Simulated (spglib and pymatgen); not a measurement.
CeSb: one structure

An unreduced description of a crystal follows.

```
CELL_PARAMETERS angstrom
      6.48628     6.48628     6.48628
      0.00000     0.00000    -6.48628
     -3.24314     0.00000    -3.24314
ATOMIC_POSITIONS crystal
  Ce 0.02149 0.02922 0.12697
  Ce 0.52149 0.52922 0.12697
  Sb 0.02149 0.52922 0.12697
  Sb 0.52149 0.02922 0.12697
```

Task: Determine the space group and list the independent atoms.

Result: Cubic, point group m-3m, Pearson symbol cF8, rock salt structure; the primitive cell holds 2 atoms. Sites, in one of the equivalent choices of origin:

Space group Fm-3m (No. 225); a = 6.486 Å, b = 6.486 Å, c = 6.486 Å, α = 90.00°, β = 90.00°, γ = 90.00°

```tsv
atom	site	symmetry	x	y	z
Ce	4a	m-3m	0.0000	0.0000	0.0000
Sb	4b	m-3m	0.5000	0.5000	0.5000
```

Structure: Materials Project mp-387, relaxed with DFT. (spglib and pymatgen; tolerance 0.01 Å.)
